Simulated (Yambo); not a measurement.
Yambo run on YHSe (space group P-6m2, No. 187). The wavefunctions come from this Quantum ESPRESSO step (PBE, PseudoDojo stringent norm-conserving files, scalar-relativistic):

```
&CONTROL
  calculation = 'nscf'
  pseudo_dir = './pseudo'
  outdir = './out'
/
&SYSTEM
  ibrav = 0
  nat = 3
  ntyp = 3
  ecutwfc = 104.0
  ecutrho = 416.0
  occupations = 'fixed'
  force_symmorphic = .true.
  nbnd = 225
/
&ELECTRONS
  conv_thr = 3.0000000000000004e-09
  diago_full_acc = .true.
  diago_thr_init = 1e-08
/
ATOMIC_SPECIES
H 1.0080 H.upf
Se 78.9710 Se.upf
Y 88.9058 Y.upf
CELL_PARAMETERS angstrom
  3.794562152556   0.000000000000   0.000000000000
 -1.897281076278   3.286187220352   0.000000000000
  0.000000000000   0.000000000000   3.851565076000
ATOMIC_POSITIONS crystal
H   0.333333333000   0.666666667000   0.000000000000
Se   0.666666666333   0.333333333667   0.500000000000
Y  -0.000000000000   0.000000000333   0.000000000000
K_POINTS automatic
3 3 4 0 0 0
```

Yambo input:

```
rim_cut
gw0
dyson
el_el_corr
HF_and_locXC
ppa
em1d
RandQpts= 1000000
RandGvec= 1 Ry
EXXRLvcs= 104 Ry
VXCRLvcs= 416 Ry
Chimod= "HARTREE"
% BndsRnXp
 11 | 223 |
%
NGsBlkXp= 15 Ry
% LongDrXp
 1.0 | 1.0 | 1.0 |
%
PPAPntXp= 27.2114 eV
% GbndRnge
 1 | 223 |
%
GTermKind= "BG"
DysSolver= "n"
ExtendOut
% QPkrange
 1 | 1 | 18 | 19 |
 3 | 3 | 18 | 19 |
 7 | 7 | 18 | 19 |
 9 | 9 | 18 | 19 |
%
```

k points by index: 1 = Γ, 3 = A, 7 = K, 9 = H.

The o-*.qp file then holds:

```
#    K-point    Band    Eo [eV]    E [eV]    E-Eo [eV]    Vxc [eV]    Vnlxc [eV]    Sc|Eo [eV]    Sc|E [eV]    dSc/dw|Eo [eV]    Re(Z)    Im(Z)
#
    1    18    -1.564240    -2.181124    -0.616883    -13.58982    -15.86415    1.500587    1.657444    -6.918223    0.797294    -0.001258
    1    19    1.499299    1.664582    0.165283    -11.42372    -7.048678    -4.171807    -4.209760    -6.244538    0.813349    -0.001197
    3    18    0.000000    -0.704180    -0.704180    -13.59136    -15.72855    1.254653    1.433006    -6.891287    0.797923    -0.001254
    3    19    1.890811    2.314781    0.423970    -12.26336    -7.378585    -4.360538    -4.460804    -6.433573    0.808778    -0.001266
    7    18    -0.715840    -1.403298    -0.687457    -13.54778    -15.73225    1.322029    1.497009    -6.925403    0.797126    -0.001261
    7    19    2.209108    2.627194    0.418086    -12.21692    -7.303946    -4.396918    -4.494888    -6.374767    0.810195    -0.001234
    9    18    -2.477404    -3.323594    -0.846190    -13.38392    -16.54188    2.096418    2.311776    -6.924802    0.797141    -0.940472E-3
    9    19    4.245480    4.575226    0.329746    -11.34839    -6.147321    -4.790448    -4.871326    -6.666955    0.803195    -0.003374
```
(The two width columns are left out.) Convergence of these settings isn't established.

Spin-orbit coupling is not included.

Geometry relaxed with PBEsol.

The structure is a Materials Project entry; no match was found in the copy of COD used, and its stability was not checked.
